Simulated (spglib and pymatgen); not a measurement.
Space group Pbam (No. 55); a = 6.3825 Å, b = 8.6899 Å, c = 4.0532 Å, α = β = γ = 90.00°

```tsv
atom	site	symmetry	x	y	z
Sc	4g	..m	0.3910	0.1695	0.0000
Si	4h	..m	0.0745	0.1492	0.5000
Pt	4h	..m	0.1915	0.4119	0.5000
Pt	2a	..2/m	0.0000	0.0000	0.0000
```

Decompose the zone-centre vibrations into irreducible representations and say which are IR or Raman active.

Point group mmm, 14 atoms in the primitive cell, 42 modes. Γ = 6Ag + 6B1g + 3B2g + 3B3g + 4Au + 4B1u + 8B2u + 8B3u. Acoustic: B1u + B2u + B3u. IR active: 3B1u + 7B2u + 7B3u. Raman active: 6Ag + 6B1g + 3B2g + 3B3g. Silent: 4Au. (Labels as in phonopy's character tables, standard setting.)

Coordinates from mp-1104406 of the Materials Project (computed, not measured). (spglib and pymatgen; tolerance 0.01 Å.)
